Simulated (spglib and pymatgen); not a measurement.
```
CELL_PARAMETERS angstrom
      0.00000     6.42590     6.42590
      6.42590     0.00000     6.42590
      6.42590     6.42590     0.00000
ATOMIC_POSITIONS crystal
  Cs 0.75000 0.75000 0.75000
  Cs 0.25000 0.25000 0.25000
  Tl 0.50000 0.50000 0.50000
  Bi 0.00000 0.00000 0.00000
  I  0.75943 0.24057 0.24057
  I  0.24057 0.75943 0.75943
  I  0.24057 0.75943 0.24057
  I  0.75943 0.24057 0.75943
  I  0.24057 0.24057 0.75943
  I  0.75943 0.75943 0.24057
```

**Question.** Give the reciprocal lattice vectors (with 2π) and the volume of the Brillouin zone.

**Answer.** rows in 1/Å:
```
-0.4889   0.4889   0.4889
 0.4889  -0.4889   0.4889
 0.4889   0.4889  -0.4889
```

Zone volume 0.4674 Å⁻³.

**Question.** How many irreducible k-points remain of a Γ-centred 5×5×5 mesh, with time reversal?

**Answer.** 10 of 125.

Coordinates from mp-1112501 of the Materials Project (computed, not measured). (spglib and pymatgen; tolerance 0.01 Å.)
